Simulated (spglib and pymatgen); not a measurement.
Simulated powder pattern, Co Kα, λ = 1.79026 Å (kinematic, ideal powder, no thermal factors, no anomalous dispersion; the 14 strongest lines at most, above 1 %, up to 2θ = 90°):

```
2θ (°)  I/Imax (%)
------  ----------
34.31           14
40.24           39
40.58          100
42.78           16
49.31           54
55.95           11
60.18           12
65.46           18
67.30           17
72.31           18
76.85           13
81.41           10
86.37           25
87.83          9.0
```

Problem. To which candidate does the pattern belong?
(A) NdCoGe3, I4mm (No. 107), a = b = 4.2915 Å, c = 9.8177 Å, α = β = γ = 90.00°
(B) Nd2AlCo2, Immm (No. 71), a = 4.0209 Å, b = 5.6126 Å, c = 8.8474 Å, α = β = γ = 90.00°
(C) Nd(FeGe)2, I4/mmm (No. 139), a = b = 4.0078 Å, c = 10.9223 Å, α = β = γ = 90.00°
(D) Nd(AlGe)2, P-3m1 (No. 164), a = b = 4.2544 Å, c = 6.9108 Å, α = β = 90.00°, γ = 120.00°

Solution. A, NdCoGe3, I4mm (No. 107), a = b = 4.2915 Å, c = 9.8177 Å, α = β = γ = 90.00°

Other candidates: Nd(FeGe)2, DFT-relaxed, Materials Project mp-20785; Nd2AlCo2, DFT-relaxed, Materials Project mp-13430; Nd(AlGe)2, DFT-relaxed, Materials Project mp-10581.

The structure is the DFT-relaxed one (GGA, GGA+U or r2SCAN) of Materials Project entry mp-14625. (spglib and pymatgen; tolerance 0.01 Å.)
